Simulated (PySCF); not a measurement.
Gas-phase reaction: Al(CH3)2F + AlF3 → C2F4 + Al2H6

Method: PySCF energies plus ideal-gas RRHO corrections (1 bar). † marks an energy on the PBE0/def2-TZVP geometry and frequencies; other levels use their own. 6-31G* has spherical d functions here. All species are closed-shell singlets. B3LYP is the form with VWN-RPA correlation. Al(CH3)2F, Al2H6: computed as isolated molecules; such fragments, hydroxides, amides, oligomers or adducts are transient or little studied in the gas.

```json
[
 {"level": "B3LYP/6-31G*", "ΔH°(298 K), kJ": "[?]"},
 {"level": "M06-2X/def2-TZVP†", "ΔH°(298 K), kJ": "1084"},
 {"level": "PBE/def2-TZVP†", "ΔH°(298 K), kJ": "1001"},
 {"level": "PBE0/def2-QZVP†", "ΔH°(298 K), kJ": "[?]"},
 {"level": "PBE0/def2-SVP†", "ΔH°(298 K), kJ": "954"},
 {"level": "r2SCAN/def2-TZVP†", "ΔH°(298 K), kJ": "[?]"},
 {"level": "ωB97X-V/def2-TZVP†", "ΔH°(298 K), kJ": "1039"}
]
```

Task: Complete the blanks.

Result: 
- B3LYP/6-31G*, ΔH°(298 K), kJ: 1002
- PBE0/def2-QZVP†, ΔH°(298 K), kJ: 1045
- r2SCAN/def2-TZVP†, ΔH°(298 K), kJ: 1051
